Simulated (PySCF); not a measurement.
Gas-phase reaction: 4 GaI + Ga2H6 → 6 GaH + 2 I2

Computed with PySCF and rigid-rotor harmonic-oscillator thermochemistry at 1 bar. † marks an energy on the PBE0/def2-TZVP geometry and frequencies. All species are closed-shell singlets. B3LYP is the form with VWN-RPA correlation. I: scalar-relativistic def2 core potential, no spin-orbit coupling. Ga: all electrons, no relativistic terms. Ga2H6, GaH: computed as isolated molecules; such fragments, hydroxides, amides, oligomers or adducts are transient or little studied in the gas.

r2SCAN/def2-TZVP† gives ΔH°(298 K) = 1158 kJ.

**Question.** What do B3LYP/def2-TZVP†, PBE/def2-TZVP†, PBE0/def2-SVP† give?

**Answer.** B3LYP/def2-TZVP†: 1022 kJ; PBE/def2-TZVP†: 1078 kJ; PBE0/def2-SVP†: 1141 kJ. For scale, ΔH°(298 K) is 1158 kJ at this level, 1065 kJ at ωB97M-V/def2-TZVP†, and runs from 982 to 1213 kJ over the 17 levels computed.
